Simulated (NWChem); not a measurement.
System meant: CH4F2OSn; SMILES C[O][SnH]([F])[F]

The following NWChem deck was run.

```
start job
memory heap 200 mb stack 900 mb global 1100 mb
geometry units angstroms noautoz
  Sn     0.108211    -0.316190     0.448437
  F      2.032676    -0.214578     0.483162
  F     -0.248975    -0.949666    -1.336630
  O     -0.592928     1.502733     0.571203
  C     -0.251200     2.494902    -0.369547
  H     -0.497534    -1.353821     1.638460
  H     -0.823351     3.403050    -0.121996
  H      0.822842     2.750969    -0.338039
  H     -0.507199     2.203662    -1.403864
end
basis spherical
  Sn library def2-svp
  F library def2-svp
  O library def2-svp
  C library def2-svp
  H library def2-svp
end
dft
  xc b3lyp
  iterations 150
  mulliken
end
task dft energy
```

End of the output:

```
             Grid Information
             ----------------
          Grid used for XC integration:  medium
          Radial quadrature: Mura-Knowles
          Angular quadrature: Lebedev.
          Tag              B.-S. Rad. Rad. Pts. Rad. Cut. Ang. Pts.
          ---              ---------- --------- --------- ---------
          Sn                  1.45      123          11.0       590
          F                   0.50       49          12.0       434
          O                   0.60       49           9.0       434
          C                   0.70       49          11.0       434
          H                   0.35       45          12.0       434
          Grid pruning is: on
          Number of quadrature shells:   499
          Spatial weights used:  Erf1

          Convergence Information
          -----------------------
          Convergence aids based upon iterative change in
          total energy or number of iterations.
          Levelshifting, if invoked, occurs when the
          HOMO/LUMO gap drops below (HL_TOL):  1.00D-02
          DIIS, if invoked, will attempt to extrapolate
          using up to (NFOCK): 10 stored Fock matrices.

                    Damping( 0%)  Levelshifting(0.5)       DIIS
                  --------------- ------------------- ---------------
          dE  on:    start            ASAP                start
          dE off:    2 iters        150 iters           150 iters

      Screening Tolerance Information
      -------------------------------
          Density screening/tol_rho:  1.00D-10
          AO Gaussian exp screening on grid/accAOfunc:  14
          CD Gaussian exp screening on grid/accCDfunc:  20
          XC Gaussian exp screening on grid/accXCfunc:  20
          Schwarz screening/accCoul:  1.00D-08

      Superposition of Atomic Density Guess
      -------------------------------------

      charge =      50.0 Sn (Tin)

      symmetry species            s     p     d     f
      number of basis functions =10     7     6
      number of cont. functions = 4     4     2
      number of closed shells   = 5     3     2
      number of open shells     = 0     1     0
      open shell occupation     = 0     2     0
 ------------------------------------------------------------------------
 atomscf:atomd: error in atom scf                   0
 ------------------------------------------------------------------------
 ------------------------------------------------------------------------
  current input line :
    26: task dft energy
 ------------------------------------------------------------------------
 ------------------------------------------------------------------------
 This error has not yet been assigned to a category
 ------------------------------------------------------------------------
 For more information see the NWChem manual at https://nwchemgit.github.io

0:atomscf:atomd: error in atom scf:Received an Error in Communication
```

**Question.** What is wrong, and how is it mended?

**Answer.** The run crashed. Cause: the def2 basis of a heavy element holds valence functions alone and wants its effective core potential (without it all electrons must fit into that basis). This input runs:
```
start job
memory heap 200 mb stack 900 mb global 1100 mb
geometry units angstroms noautoz
  Sn     0.108211    -0.316190     0.448437
  F      2.032676    -0.214578     0.483162
  F     -0.248975    -0.949666    -1.336630
  O     -0.592928     1.502733     0.571203
  C     -0.251200     2.494902    -0.369547
  H     -0.497534    -1.353821     1.638460
  H     -0.823351     3.403050    -0.121996
  H      0.822842     2.750969    -0.338039
  H     -0.507199     2.203662    -1.403864
end
basis spherical
  Sn library def2-svp
  F library def2-svp
  O library def2-svp
  C library def2-svp
  H library def2-svp
end
ecp
  Sn library def2-ecp
end
dft
  xc b3lyp
  iterations 150
  mulliken
end
task dft energy
```
It converges to -529.58147 Ha (B3LYP/def2-SVP with def2 effective core potentials on Sn).
